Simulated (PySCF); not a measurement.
Gas-phase reaction: trisilylamine + N₂ + 6 F₂ ⇌ 3 SiF₄.NH₃

Method: PySCF energies plus ideal-gas RRHO corrections (1 bar). † marks an energy on the PBE0/def2-TZVP geometry and frequencies; other levels use their own. MP2 and CCSD(T) freeze the core. 6-31G* has spherical d functions here. All species are closed-shell singlets. Adducts (SiF₄.NH₃) have no counterpoise correction, and HF, PBE, BLYP, B3LYP and PBE0 lack dispersion. SiF₄.NH₃: computed as isolated molecules; such fragments, hydroxides, amides, oligomers or adducts are transient or little studied in the gas. MP2 isn't extrapolated to the basis-set limit; its ΔH°(298 K) is -4871.8 kJ in def2-SVP and -5112.6 kJ in def2-TZVPP. CCSD(T) isn't extrapolated to the basis-set limit. The harmonic model lacks anharmonicity and excited electronic states, which grow with temperature; levels with a mode under 35 cm⁻¹ are left out. Internal rotation in trisilylamine, SiF₄.NH₃ is treated as a harmonic vibration of one conformer, which makes the entropy rough.

ΔH° and ΔS° at 298 K: CCSD(T)/def2-SVP† -4641 kJ, -749 J/K; HF/6-31G* -4990 kJ, -743 J/K; HF/def2-TZVP† -5118 kJ, -749 J/K; M06-2X/def2-TZVP† -5083 kJ, -749 J/K; MP2/def2-TZVPP† -5113 kJ, -749 J/K.

Question: With the heat capacities included, give log10 K (1 bar) at 500, 600, 1400, 1800, 2500 K from CCSD(T)/def2-SVP†, HF/6-31G*, HF/def2-TZVP†, M06-2X/def2-TZVP†, MP2/def2-TZVPP†.

Answer: 
| T (K) | CCSD(T)/def2-SVP† | HF/6-31G* | HF/def2-TZVP† | M06-2X/def2-TZVP† | MP2/def2-TZVPP† |
|---|---|---|---|---|---|
| 500 | 445.7 | 482.6 | 495.6 | 491.9 | 495.0 |
| 600 | 365.0 | 395.8 | 406.5 | 403.5 | 406.0 |
| 1400 | 134.6 | 148.0 | 152.4 | 151.1 | 152.2 |
| 1800 | 96.3 | 106.9 | 110.2 | 109.2 | 110.0 |
| 2500 | 59.0 | 66.7 | 68.9 | 68.2 | 68.8 |
